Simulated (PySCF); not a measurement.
Gas-phase reaction: CH3SiH3 + 3 (CH3)2Si ⇌ 4 CH3SiH + C3H8

Energies from PySCF (xtb for GFN2), thermal terms from the rigid-rotor harmonic-oscillator model, ideal gas at 1 bar. † marks an energy on the PBE0/def2-TZVP geometry and frequencies; other levels use their own. MP2 and CCSD(T) freeze the core. All species are closed-shell singlets. B3LYP is the form with VWN-RPA correlation. (CH3)2Si, CH3SiH: computed as isolated molecules; such fragments, hydroxides, amides, oligomers or adducts are transient or little studied in the gas. MP2 isn't extrapolated to the basis-set limit. CCSD(T) isn't extrapolated to the basis-set limit.

| level | ΔH°(298 K), kJ |
|---|---|
| B3LYP/def2-TZVP† | [?] |
| CCSD(T)/def2-SVP† | 272 |
| GFN2-xTB | 193 |
| HF/def2-TZVP† | 280 |
| M06-2X/def2-TZVP† | 322 |
| MP2/def2-SVP† | [?] |
| PBE/def2-TZVP† | 319 |
| PBE0/def2-SVP† | [?] |
| r2SCAN/def2-TZVP† | [?] |

**Question.** Complete the blanks.

**Answer.** 
- B3LYP/def2-TZVP†, ΔH°(298 K), kJ: 300
- MP2/def2-SVP†, ΔH°(298 K), kJ: 302
- PBE0/def2-SVP†, ΔH°(298 K), kJ: 310
- r2SCAN/def2-TZVP†, ΔH°(298 K), kJ: 347
